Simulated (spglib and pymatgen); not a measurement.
An unreduced description of a crystal follows.

```yaml
crystal:
  lattice:
    - [0.16744, -1.35319, 3.50379]
    - [6.05808, 6.61924, 2.26689]
    - [3.08574, 8.64594, 1.17446]
  atoms:
    - { symbol: Pr, position: [0.05088, 0.91888, 0.29760] }
    - { symbol: Pr, position: [0.49640, 0.36441, 0.18865] }
    - { symbol: Pr, position: [0.27364, 0.14164, 0.74312] }
```

**Question.** Reduce this cell to its standard setting and name the space group.

**Answer.** Trigonal, point group -3m, Pearson symbol hR3; the primitive cell holds 3 atoms. Sites, in one of the equivalent choices of origin:

Space group R-3m, hexagonal axes (No. 166); a = b = 3.7597 Å, c = 26.9903 Å, α = β = 90.00°, γ = 120.00°

```json
[
 {"atom": "Pr", "site": "3a", "symmetry": "-3m", "x": "0.0000", "y": "0.0000", "z": "0.0000"},
 {"atom": "Pr", "site": "6c", "symmetry": "3m", "x": "0.0000", "y": "0.0000", "z": "0.2228"}
]
```

Coordinates from mp-981544 of the Materials Project (computed, not measured). (spglib and pymatgen; tolerance 0.01 Å.)
